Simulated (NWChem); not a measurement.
Two isomers of C₃H₆OSi, each optimised at B3LYP/6-31G* with NWChem. Flexible species stand in one conformer each, which need not be the lowest. Pople sets run with spherical d functions.

A: C1COC=1[SiH3]
B: CC1=CO[SiH2]1

Question: Which is lower in energy, by how much, and how do their other properties compare?

Answer: B is lower by 37.7 kcal/mol in electronic energy; with zero-point energies, B − A = -35.9 kcal/mol.
```json
[
 {"": "highest occupied level (eV)", "A": "-6.15", "B": "-6.05"},
 {"": "orbital gap (eV)", "A": "6.04", "B": "5.91"},
 {"": "dipole (D)", "A": "1.56", "B": "1.67"},
 {"": "highest harmonic frequency (cm⁻¹)", "A": "3292", "B": "3175"},
 {"": "zero-point energy (kcal/mol)", "A": "49.1", "B": "50.9"}
]
```
